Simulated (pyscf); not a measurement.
H₃C–Al(CH₃)–CH₃ (SMILES [CH3][Al]([CH3])[CH3]) + HCl (SMILES Cl) → CH₄ (SMILES C) + H₃C–Al(CH₃)–Cl (SMILES [CH3][Al]([CH3])[Cl]) (four-centre exchange; singlet surface; Al–C, Cl–H broken, C–H, Al–Cl formed). Single points on ωB97X-D3(BJ)/def2-SVP structures (PySCF, gas phase). Energies in kcal/mol from the separated reactants.

| level | barrier | reaction energy |
|---|---|---|
| PBE/def2-TZVP | -3.8 | -43.7 |
| r²SCAN/def2-TZVP | ? | -45.8 |
| B3LYP-D3(BJ)/def2-TZVP | -1.3 | -45.3 |
| PBE0-D3(BJ)/def2-TZVP | ? | ? |
| M06-2X/def2-TZVP | -1.1 | -45.4 |
| HF/def2-TZVP | 14.5 | -48.6 |

**Question.** Some entries are withheld; supply them.

**Answer.** 
- r²SCAN/def2-TZVP, barrier: -4.7
- PBE0-D3(BJ)/def2-TZVP, barrier: -4.1
- PBE0-D3(BJ)/def2-TZVP, reaction energy: -44.5

On the reactant side the descent ends in an adduct with a Al–Cl contact, 8.0 kcal/mol under the separated species and 5.5 kcal/mol under the saddle at ωB97X-D3(BJ)/def2-TZVP. At PBE, r²SCAN, B3LYP-D3(BJ), PBE0-D3(BJ), M06-2X the saddle lies under the separated reactants, which points to a path from their complex (located at ωB97X-D3(BJ) alone). What is counted as formed (Al–Cl) is already present as a longer contact in the reactant adduct; forming that adduct is a step of its own. At ωB97X-D3(BJ) the barrier from the zero used here is -2.5 kcal/mol. This is the saddle that the search found; another between the same sides may lie lower.
